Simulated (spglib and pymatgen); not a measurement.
K$_{2}$CoF$_{4}$: tetragonal, a = 4.1252 Å, b = 4.1252 Å, c = 13.2181 Å, α = 90.00°, β = 90.00°, γ = 90.00°.

Task: Compute d for (-2 3 2) and (3 -2 3) and their interplanar angle.

Result: d(-2 3 2) = 1.127 Å, d(3 -2 3) = 1.107 Å, angle between normals 146.9°; both lie in the zone [13 12 -5].

Task: Give the spacings of the planes (313) and (103) and the angle between them.

Result: d(313) = 1.251 Å, d(103) = 3.011 Å, angle between normals 30.9°; both lie in the zone [3 -6 -1].

Task: Give the spacings of the planes (-1 1 3) and (-1 -2 3) and the angle between them.

Result: d(-1 1 3) = 2.432 Å, d(-1 -2 3) = 1.702 Å, angle between normals 91.7°; both lie in the zone [301].

Structure: Materials Project mp-556447, relaxed with DFT. Analysis: spglib and pymatgen, 0.01 Å.
